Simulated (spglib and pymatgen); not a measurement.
```cif
data_B16Ru4Tb4
_chemical_formula_sum 'Tb4 B16 Ru4'
_space_group_name_H-M_alt 'Pbam'
_space_group_IT_number 55
_space_group_name_Hall '-P 2 2ab'
_cell_length_a 5.95876
_cell_length_b 11.52540
_cell_length_c 3.56193
_cell_angle_alpha 90.000
_cell_angle_beta 90.000
_cell_angle_gamma 90.000
loop_
_atom_site_label
_atom_site_type_symbol
_atom_site_symmetry_multiplicity
_atom_site_Wyckoff_symbol
_atom_site_fract_x
_atom_site_fract_y
_atom_site_fract_z
_atom_site_occupancy
Tb1 Tb 4 h 0.12848 0.15003 0.50000 1
B1 B 4 g 0.47595 0.19109 0.00000 1
B2 B 4 g 0.28787 0.31492 0.00000 1
B3 B 4 g 0.36296 0.46961 0.00000 1
B4 B 4 g 0.38841 0.04640 0.00000 1
Ru1 Ru 4 h 0.13978 0.40758 0.50000 1
```

Task: Which lines does a powder of this crystal give with Cu Kα radiation (λ = 1.54184 Å)?

Result: Simulated powder pattern, Cu Kα, λ = 1.54184 Å (kinematic, ideal powder, no thermal factors, no anomalous dispersion; the 30 strongest lines at most, above 1 %, up to 2θ = 90°):

```csv
2θ (°),I/Imax (%),hkl
25.00,100,(001)
27.63,23,(130)
31.00,70,(210)
31.04,41,(040)
34.58,24,(140)
37.60,27,(131)
38.23,26,(230)
40.23,84,(211)
40.26,49,(041)
43.14,32,(141)
46.22,37,(231)
50.03,13,(250)
51.30,23,(002)
56.72,13,(251)
58.13,8.6,(170)
61.16,20,(212)
61.18,12,(042)
62.33,10,(400)
63.35,8.3,(142)
64.25,11,(171)
65.74,10,(232)
66.81,8.5,(180)
68.24,15,(401)
72.53,14,(181)
74.48,7.8,(252)
76.85,13,(441)
80.41,8.5,(371)
84.86,8.7,(402)
88.91,8.2,(182)
89.20,8.8,(213)
```

Coordinates from mp-867230 of the Materials Project (computed, not measured). Analysis: spglib and pymatgen, 0.01 Å.
